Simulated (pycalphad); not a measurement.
## Effect of Sn content in Al-Sn

All values are pycalphad results on the COST 507 light-alloy database (1999) (1 atm), not direct measurements. These are 1990s assessments: newer ones move some temperatures and phases. Phase fractions are per mole of atoms.

Problem. One of these alloys has its liquidus at 628 °C, its solidus at 229 °C, and holds fcc 0.94, bct (Sn) 0.06 at 77 °C. Which?
A. Al-3.09Sn (at.%)
B. Al-24.76Sn (at.%)
C. Al-9.28Sn (at.%)
D. Al-18.57Sn (at.%)
E. Al-12.38Sn (at.%)
F. Al-6.19Sn (at.%)

Solution. F, Al-6.19Sn (at.%). The others: Al-3.09Sn (at.%), liquidus 642, solidus 229; Al-9.28Sn (at.%), liquidus 617, solidus 229; Al-12.38Sn (at.%), liquidus 609, solidus 229; Al-18.57Sn (at.%), liquidus 599, solidus 229; Al-24.76Sn (at.%), liquidus 593, solidus 229
